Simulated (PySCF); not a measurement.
Gas-phase reaction: 2 H3SiGeH3 + GeH2 ⇌ 3 GeH4 + 2 SiH

Energies from PySCF (xtb for GFN2), thermal terms from the rigid-rotor harmonic-oscillator model, ideal gas at 1 bar. † marks an energy on the PBE0/def2-TZVP geometry and frequencies; other levels use their own. Open shells (unrestricted): SiH (multiplicity 2); the rest are closed-shell singlets. GFN2 has no spin-polarisation term. Spin-orbit splitting is ignored; it lowers the true energy and changes the entropy of SiH. Ge: all electrons, no relativistic terms. GeH2: computed as isolated molecules; such fragments, hydroxides, amides, oligomers or adducts are transient or little studied in the gas.

```csv
level,"ΔH°(298 K), kJ"
BLYP/def2-TZVP†,?
GFN2-xTB,?
HF/def2-TZVP†,396
r2SCAN/def2-TZVP†,526
ωB97X-V/def2-TZVP†,532
```

### Question
Some entries are withheld; supply them.

### Answer

- BLYP/def2-TZVP†, ΔH°(298 K), kJ: 480
- GFN2-xTB, ΔH°(298 K), kJ: 687
